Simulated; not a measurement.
Quick settings and what they miss: NbCo₃ (P1, 8 atoms in the cell)

Self-consistent single point.

```yaml
crystal:
  lattice:
    - [5.14158, 0.00000, 0.00000]
    - [-2.57079, 4.45274, 0.00000]
    - [0.00000, 0.00000, 4.11789]
  atoms:
    - { symbol: Nb, position: [0.67466, 0.32484, 0.24279] }
    - { symbol: Nb, position: [0.32768, 0.66986, 0.75785] }
    - { symbol: Co, position: [0.32165, 0.17458, 0.76074] }
    - { symbol: Co, position: [0.67675, 0.84299, 0.26616] }
    - { symbol: Co, position: [0.15843, 0.30471, 0.25084] }
    - { symbol: Co, position: [0.86252, 0.69851, 0.74840] }
    - { symbol: Co, position: [0.82739, 0.14268, 0.73649] }
    - { symbol: Co, position: [0.15092, 0.84182, 0.23673] }
```

Method of the run: LDA (PW92), PAW files made with PBE (plane waves).

Base settings: basis.ecutwfc = 420 eV; kpoints.mp_grid.grid = 5 5 6; hamiltonian.xc = lda; hamiltonian.pseudopotentials = {kind: paw} (the program's default PAW files); scf.occupations.method = methfessel_paxton; scf.occupations.width = 0.2 eV.

Tight run (finer mesh or higher cutoff; not a proven limit): basis.ecutwfc: 420 eV → 590 eV; kpoints.mp_grid.grid: 5 5 6 → 7 7 9; scf.convergence.dr2_threshold: default (1e-07 eV) → 1e-09 eV. It gave Fermi level (on the code's own zero) 19.47 eV; pressure -10.56 GPa; largest force (vector length) 1.266 eV/Å.

Quick runs, as changes from the base:
- A: the base itself
- B: basis.ecutwfc: 420 eV → 250 eV; kpoints.mp_grid.grid: 5 5 6 → 6 6 6; hamiltonian.xc: lda → pbesol; kpoints.mp_grid.shift: default → 0.5 0.5 0.5 [PBEsol]
- C: basis.ecutwfc: 420 eV → 210 eV; kpoints.mp_grid.grid: 5 5 6 → 2 2 2; scf.convergence.dr2_threshold: default (1e-07 eV) → 0.001 eV

Energies are extrapolated to zero smearing width, which holds to low order in the width alone.

Dashes: energy of B, another energy zero.

† marks runs with another functional, U, potentials or spin treatment: their distance from the tight run is not a convergence error alone.

The count of work is k-points × plane waves × bands × iterations; it is no time. 

Pressures in the table are the program's without its Pulay estimate, at a fixed set of plane waves; the tight run's value above holds the estimate.

The starting cell comes from a database of computed structures (which also holds hypothetical and non-ambient phases and stackings), without a prior relaxation at this level. Its atoms were displaced at random from the sites of space group no. 194. Spin polarisation is off. In the base run, with a pressure of about -11 GPa the cell is away from its equilibrium volume at this level. In the base run, forces exceed 1 eV/Å.

| run | energy less tight (meV/atom) | pressure less tight (GPa) | largest miss in a force vector (eV/Å) | count of work / tight |
|---|---|---|---|---|
| A | -0.2 | -0.04 | 0.041 | 0.17 |
| B† | – | -130.15 | 0.396 | 0.11 |
| C | 6597.5 | -436.65 | 3.327 | 0.0044 |

Among the runs at the tight run's level, the energy misses run from 0.2 to 6597.5 meV/atom.

Left out of this page: 2 runs of the series outside the window shown, repeating another row's setting, or not comparable; 1 run of the series unsound by tests on forces, stress, charge or solver warnings.

Keys are those of the program.
